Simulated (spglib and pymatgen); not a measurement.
## Cs₂RbInF₆ in Fm-3m

Space group Fm-3m (No. 225); a = 9.639 Å, b = 9.639 Å, c = 9.639 Å, α = 90.00°, β = 90.00°, γ = 90.00°

```csv
atom,site,symmetry,x,y,z
Cs,8c,-43m,0.2500,0.2500,0.2500
Rb,4b,m-3m,0.5000,0.5000,0.5000
In,4a,m-3m,0.0000,0.0000,0.0000
F,24e,4m.m,0.0000,0.0000,0.2194
```

### Question
How many optical modes are there at Γ, of which symmetry, and which show in IR and Raman spectra?

### Answer
Point group m-3m, 10 atoms in the primitive cell, 30 modes. Γ = A1g + Eg + T1g + 2T2g + 5T1u + T2u. Acoustic: T1u. IR active: 4T1u. Raman active: A1g + Eg + 2T2g. Silent: T1g + T2u. (Labels as in phonopy's character tables, standard setting.)

Structure: Materials Project mp-989605, relaxed with DFT. By spglib and pymatgen, symprec 0.01 Å.
